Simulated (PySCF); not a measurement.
Gas-phase reaction: H2BNH2 + 2 BCl3.NH3 = 3 BCl2 + 3 N + 5 H2

Energies from PySCF, thermal terms from the rigid-rotor harmonic-oscillator model, ideal gas at 1 bar. † marks an energy on the PBE0/def2-TZVP geometry and frequencies; other levels use their own. CCSD(T) freezes the core. Open shells (unrestricted): BCl2 (multiplicity 2), N (multiplicity 4); the rest are closed-shell singlets. B3LYP is the form with VWN-RPA correlation. Adducts (BCl3.NH3) have no counterpoise correction, and HF, PBE, BLYP, B3LYP and PBE0 lack dispersion. H2BNH2, BCl3.NH3: computed as isolated molecules; such fragments, hydroxides, amides, oligomers or adducts are transient or little studied in the gas. CCSD(T) isn't extrapolated to the basis-set limit; its ΔH°(298 K) is 2331.7 kJ in def2-SVP and 2406.4 kJ in def2-TZVPP. The harmonic model lacks anharmonicity and excited electronic states, which grow with temperature; levels with a mode under 35 cm⁻¹ are left out. Internal rotation in BCl3.NH3 is treated as a harmonic vibration of one conformer, which makes the entropy rough.

ΔH° and ΔS° at 298 K: B3LYP/def2-TZVP† 2423 kJ, 1033 J/K; BLYP/def2-TZVP† 2390 kJ, 1033 J/K; CCSD(T)/def2-SVP† 2332 kJ, 1033 J/K; PBE/def2-SVP 2639 kJ, 1025 J/K; PBE0/def2-SVP† 2588 kJ, 1033 J/K.

Question: With the heat capacities included, give log10 K (1 bar) at 500, 800, 1000, 1400, 1800 K from B3LYP/def2-TZVP†, BLYP/def2-TZVP†, CCSD(T)/def2-SVP†, PBE/def2-SVP, PBE0/def2-SVP†.

Answer: 
| T (K) | B3LYP/def2-TZVP† | BLYP/def2-TZVP† | CCSD(T)/def2-SVP† | PBE/def2-SVP | PBE0/def2-SVP† |
|---|---|---|---|---|---|
| 500 | -198.7 | -195.2 | -189.1 | -221.6 | -215.9 |
| 800 | -103.0 | -100.8 | -97.0 | -117.5 | -113.7 |
| 1000 | -71.0 | -69.3 | -66.2 | -82.8 | -79.6 |
| 1400 | -34.5 | -33.3 | -31.1 | -43.2 | -40.7 |
| 1800 | -14.4 | -13.4 | -11.7 | -21.3 | -19.2 |
